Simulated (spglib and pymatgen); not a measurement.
**BaCa2(SiO3)3 structure problem**

```cif
data_Ba2Ca4O18Si6
_chemical_formula_sum 'Ba2 Ca4 Si6 O18'
_space_group_name_H-M_alt 'P-1'
_space_group_IT_number 2
_space_group_name_Hall '-P 1'
_cell_length_a 6.76417
_cell_length_b 6.86518
_cell_length_c 9.72126
_cell_angle_alpha 88.353
_cell_angle_beta 69.957
_cell_angle_gamma 77.737
loop_
_space_group_symop_operation_xyz
  'x, y, z'
  '-x, -y, -z'
loop_
_atom_site_label
_atom_site_type_symbol
_atom_site_symmetry_multiplicity
_atom_site_Wyckoff_symbol
_atom_site_fract_x
_atom_site_fract_y
_atom_site_fract_z
_atom_site_occupancy
Ba1 Ba 2 i 0.16710 0.94820 0.15220 1
Ca1 Ca 2 i 0.27730 0.71610 0.48850 1
Ca2 Ca 2 i 0.22620 0.43680 0.82800 1
Si1 Si 2 i 0.29260 0.44040 0.19450 1
Si2 Si 2 i 0.23000 0.23630 0.48020 1
Si3 Si 2 i 0.62210 0.09750 0.22430 1
O1 O 2 i 0.48220 0.22900 0.12370 1
O2 O 2 i 0.15290 0.50780 0.08940 1
O3 O 2 i 0.40200 0.61160 0.23140 1
O4 O 2 i 0.13910 0.36300 0.35390 1
O5 O 2 i 0.03520 0.14580 0.58490 1
O6 O 2 i 0.33690 0.37240 0.55580 1
O7 O 2 i 0.76510 0.23380 0.26420 1
O8 O 2 i 0.22880 0.09970 0.87410 1
O9 O 2 i 0.42380 0.04670 0.37220 1
```

Task: Which lines does a powder of this crystal give with Cu Kα radiation (λ = 1.54184 Å)?

Result: Simulated powder pattern, Cu Kα, λ = 1.54184 Å (kinematic, ideal powder, no thermal factors, no anomalous dispersion; the 30 strongest lines at most, above 1 %, up to 2θ = 90°):

| 2θ (°) | d (Å) | I/Imax (%) | hkl |
|---|---|---|---|
| 13.21 | 6.701 | 32 | (010) |
| 17.26 | 5.139 | 16 | (110) |
| 19.89 | 4.465 | 31 | (-1 0 1) |
| 21.19 | 4.193 | 18 | (1 -1 1) |
| 25.06 | 3.553 | 21 | (1 -1 2) |
| 25.88 | 3.442 | 18 | (-1 1 1) |
| 26.61 | 3.350 | 15 | (020) |
| 27.39 | 3.256 | 39 | (120) |
| 27.44 | 3.250 | 25 | (211) |
| 27.83 | 3.206 | 22 | (121) |
| 27.93 | 3.195 | 24 | (0 -2 1) |
| 28.78 | 3.102 | 54 | (200) |
| 28.83 | 3.097 | 42 | (021) |
| 29.34 | 3.044 | 54 | (212) |
| 29.37 | 3.041 | 100 | (003) |
| 30.20 | 2.959 | 18 | (113) |
| 31.54 | 2.836 | 25 | (122) |
| 32.39 | 2.764 | 31 | (0 -2 2) |
| 32.60 | 2.747 | 25 | (1 -2 1) |
| 32.66 | 2.742 | 28 | (2 -1 1) |
| 32.81 | 2.730 | 18 | (-1 1 2) |
| 33.41 | 2.682 | 20 | (203) |
| 33.81 | 2.651 | 35 | (221) |
| 36.29 | 2.476 | 19 | (-1 2 1) |
| 40.24 | 2.241 | 22 | (2 1 -2) |
| 41.30 | 2.186 | 15 | (301) |
| 42.30 | 2.137 | 18 | (2 -2 1) |
| 44.57 | 2.033 | 19 | (2 2 -2) |
| 48.62 | 1.873 | 16 | (-2 0 3) |
| 51.43 | 1.777 | 16 | (2 -2 4) |

The structure is the DFT-relaxed one (GGA, GGA+U or r2SCAN) of Materials Project entry mp-18216. (spglib and pymatgen; tolerance 0.01 Å.)
